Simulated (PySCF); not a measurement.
Gas-phase reaction: SiCl2 + SiH → SiHCl + SiCl

Method: PySCF energies plus ideal-gas RRHO corrections (1 bar). † marks an energy on the PBE0/def2-TZVP geometry and frequencies; other levels use their own. 6-31G* has spherical d functions here. Open shells (unrestricted): SiH (multiplicity 2, electronic degeneracy 4), SiCl (multiplicity 2, electronic degeneracy 4); the rest are closed-shell singlets. Spin-orbit splitting is ignored; it lowers the true energy and changes the entropy of SiH, SiCl. B3LYP is the form with VWN-RPA correlation. SiHCl: computed as isolated molecules; such fragments, hydroxides, amides, oligomers or adducts are transient or little studied in the gas. The harmonic model lacks anharmonicity and excited electronic states, which grow with temperature; levels with a mode under 35 cm⁻¹ are left out.

ΔH° and ΔS° at 298 K: B3LYP/6-31G* -2 kJ, 10 J/K; B3LYP/def2-TZVP† -1 kJ, 10 J/K; BLYP/def2-TZVP† -2 kJ, 10 J/K.

### Question
With the heat capacities included, give log10 K (1 bar) at 600, 1000, 1400, 1600, 2500 K from B3LYP/6-31G*, B3LYP/def2-TZVP†, BLYP/def2-TZVP†.

### Answer
| T (K) | B3LYP/6-31G* | B3LYP/def2-TZVP† | BLYP/def2-TZVP† |
|---|---|---|---|
| 600 | 0.6 | 0.6 | 0.7 |
| 1000 | 0.5 | 0.5 | 0.5 |
| 1400 | 0.5 | 0.4 | 0.5 |
| 1600 | 0.4 | 0.4 | 0.5 |
| 2500 | 0.4 | 0.4 | 0.4 |
